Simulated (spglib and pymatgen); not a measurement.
## TbSi3Rh in I4mm

Space group I4mm (No. 107); a = b = 4.1586 Å, c = 9.7558 Å, α = β = γ = 90.00°

```csv
atom,site,symmetry,x,y,z
Tb,2a,4mm,0.0000,0.0000,0.9984
Si,2a,4mm,0.0000,0.0000,0.4146
Si,4b,2mm.,0.0000,0.5000,0.2642
Rh,2a,4mm,0.0000,0.0000,0.6526
```

**Question.** How many optical modes are there at Γ, of which symmetry, and which show in IR and Raman spectra?

**Answer.** Point group 4mm, 5 atoms in the primitive cell, 15 modes. Γ = 4A1 + B1 + 5E. Acoustic: A1 + E. IR active: 3A1 + 4E. Raman active: 3A1 + B1 + 4E. Silent: none. (Labels as in phonopy's character tables, standard setting.)

Structure: Materials Project mp-1068827, relaxed with DFT. (spglib and pymatgen; tolerance 0.01 Å.)
